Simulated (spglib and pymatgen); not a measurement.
Total pair distribution g(r) of the ideal crystal, all pairs weighted alike, broadened by a Gaussian of σ = 0.08 Å:

```
r (Å) | g(r)
      2.6 |  0.00
      2.7 | # 0.13
      2.8 | ######### 1.92
      2.9 | ############################## 6.22
      3.0 | ###################### 4.53
      3.1 | #### 0.75
      3.2 |  0.03
      3.3 |  0.00
      3.4 |  0.02
      3.5 | # 0.12
      3.6 | # 0.18
      3.7 |  0.06
      3.8 |  0.01
      3.9 | # 0.12
      4.0 | ####### 1.40
      4.1 | ######################### 5.12
      4.2 | ######################### 5.22
      4.3 | ####### 1.52
      4.4 | # 0.14
      4.5 |  0.00
      4.6 |  0.00
      4.7 |  0.00
      4.8 |  0.02
      4.9 | # 0.29
      5.0 | ###### 1.33
      5.1 | ########### 2.21
      5.2 | ###### 1.27
      5.3 | ### 0.55
      5.4 | ## 0.47
      5.5 | ## 0.39
      5.6 | ## 0.51
      5.7 | #### 0.77
      5.8 | ###### 1.27
      5.9 | ####### 1.39
      6.0 | ## 0.49
```

### Question
Which structure gives this pair distribution?
(A) BeTe, P6₃mc (No. 186), a = b = 3.9966 Å, c = 6.5868 Å, α = β = 90.00°, γ = 120.00°
(B) Te2Mo, P-6m2 (No. 187), a = b = 3.5602 Å, c = 17.5241 Å, α = β = 90.00°, γ = 120.00°
(C) Sc2Te3, P-1 (No. 2), a = 7.1890 Å, b = 7.1898 Å, c = 13.8479 Å, α = 94.93°, β = 94.99°, γ = 119.99°
(D) CdTe, Cmc2₁ (No. 36), a = 4.7211 Å, b = 8.0723 Å, c = 7.6369 Å, α = β = γ = 90.00°

### Answer
C, Sc2Te3, P-1 (No. 2), a = 7.1890 Å, b = 7.1898 Å, c = 13.8479 Å, α = 94.93°, β = 94.99°, γ = 119.99°

Other candidates: CdTe, DFT-relaxed, Materials Project mp-685146; BeTe, DFT-relaxed, Materials Project mp-1183441; Te2Mo, DFT-relaxed, Materials Project mp-1023935.

The structure is the DFT-relaxed one (GGA, GGA+U or r2SCAN) of Materials Project entry mp-685069. Worked out with spglib and pymatgen to 0.01 Å.
